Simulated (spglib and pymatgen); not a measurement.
An unreduced description of a crystal follows.

```yaml
crystal:
  lattice:
    - [-11.19937, -4.45695, 12.80503]
    - [-4.19346, 2.76068, 0.25351]
    - [-0.18439, -4.69220, -1.79444]
  atoms:
    - { symbol: Ag, position: [0.65923, 0.45546, 0.66865] }
    - { symbol: Ag, position: [0.99256, 0.64915, 0.33532] }
    - { symbol: Ag, position: [0.15923, 0.60260, 0.74222] }
    - { symbol: Ag, position: [0.82590, 0.40891, 0.21520] }
    - { symbol: Ag, position: [0.49256, 0.07558, 0.40889] }
    - { symbol: Ag, position: [0.32590, 0.98248, 0.86234] }
    - { symbol: F, position: [0.07305, 0.75449, 0.20909] }
    - { symbol: F, position: [0.57305, 0.64829, 0.37415] }
    - { symbol: F, position: [0.57590, 0.94965, 0.03877] }
    - { symbol: F, position: [0.73972, 0.98243, 0.32185] }
    - { symbol: F, position: [0.24541, 0.40977, 0.25489] }
    - { symbol: F, position: [0.07590, 0.44175, 0.53877] }
    - { symbol: F, position: [0.74256, 0.61632, 0.62605] }
    - { symbol: F, position: [0.24256, 0.10842, 0.61815] }
    - { symbol: F, position: [0.57874, 0.30438, 0.70339] }
    - { symbol: F, position: [0.90923, 0.52903, 0.45939] }
    - { symbol: F, position: [0.41208, 0.19081, 0.75569] }
    - { symbol: F, position: [0.40923, 0.52903, 0.45149] }
    - { symbol: F, position: [0.07874, 0.07564, 0.86845] }
    - { symbol: F, position: [0.91208, 0.85587, 0.14949] }
    - { symbol: F, position: [0.40638, 0.86726, 0.09391] }
    - { symbol: F, position: [0.90638, 0.20220, 0.82265] }
    - { symbol: F, position: [0.23972, 0.75369, 0.92805] }
    - { symbol: F, position: [0.74541, 0.30357, 0.98363] }
```

Q: Reduce this cell to its standard setting and name the space group.

A: Hexagonal, point group 622, Pearson symbol hP24; the primitive cell holds 24 atoms. Sites, in one of the equivalent choices of origin:

Space group P6₁22 (No. 178); a = b = 5.0270 Å, c = 15.2790 Å, α = β = 90.00°, γ = 120.00°

```
atom  site  symmetry       x       y       z
----  ----  --------  ------  ------  ------
Ag      6b       ..2  0.5736  0.2868  0.0833
F      12c         1  0.8856  0.3325  0.0028
F       6a       .2.  0.2461  0.0000  0.0000
```

Structure: Materials Project mp-18536, relaxed with DFT. Analysis: spglib and pymatgen, 0.01 Å.
